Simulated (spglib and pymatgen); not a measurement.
```cif
data_Be4F16Yb4
_chemical_formula_sum 'Yb4 Be4 F16'
_space_group_name_H-M_alt 'P21/c'
_space_group_IT_number 14
_space_group_name_Hall '-P 2ybc'
_cell_length_a 6.23537
_cell_length_b 6.70757
_cell_length_c 7.81431
_cell_angle_alpha 90.000
_cell_angle_beta 126.081
_cell_angle_gamma 90.000
loop_
_atom_site_label
_atom_site_type_symbol
_atom_site_symmetry_multiplicity
_atom_site_Wyckoff_symbol
_atom_site_fract_x
_atom_site_fract_y
_atom_site_fract_z
_atom_site_occupancy
Yb1 Yb 4 e 0.18440 0.84703 0.27952 1
Be1 Be 4 e 0.31098 0.33821 0.19854 1
F1 F 4 e 0.17792 0.50024 0.25007 1
F2 F 4 e 0.11407 0.15779 0.11137 1
F3 F 4 e 0.34115 0.39756 0.02084 1
F4 F 4 e 0.60173 0.28676 0.38222 1
```

### Question
List the strongest reflections for Fe Kα radiation (λ = 1.93735 Å).

### Answer
Simulated powder pattern, Fe Kα, λ = 1.93735 Å (kinematic, ideal powder, no thermal factors, no anomalous dispersion; the 30 strongest lines at most, above 1 %, up to 2θ = 90°):

```
2θ (°)  d (Å)  I/Imax (%)       hkl
------  -----  ----------  --------
22.17   5.039          26     (100)
24.93   4.487          60  (-1 1 1)
27.82   4.029         100     (110)
28.74   3.903          39  (-1 0 2)
33.37   3.373          33  (-1 1 2)
33.58   3.354         9.7     (020)
35.73   3.158          55     (002)
38.18   2.962          92     (021)
38.59   2.932          13  (-1 2 1)
39.64   2.857         9.7     (012)
39.84   2.843          14     (111)
41.01   2.765          22  (-2 1 1)
41.21   2.753          53  (-2 1 2)
45.22   2.520          20     (200)
48.49   2.359          13     (210)
49.01   2.336         8.9  (-2 1 3)
55.03   2.097          38  (-1 3 1)
55.71   2.073          35  (-3 0 2)
56.13   2.059          36     (112)
57.03   2.029          32  (-1 2 3)
62.26   1.874          31  (-2 1 4)
63.19   1.849          12  (-1 0 4)
64.27   1.821          27     (131)
65.11   1.800          24  (-2 3 1)
65.82   1.783          16     (023)
68.30   1.725          20  (-3 2 3)
69.42   1.701          19     (221)
70.43   1.680         8.7     (300)
70.77   1.673          14  (-3 2 1)
71.20   1.664          20  (-2 3 3)
```

Structure: Materials Project mp-1205303, relaxed with DFT. By spglib and pymatgen, symprec 0.01 Å.
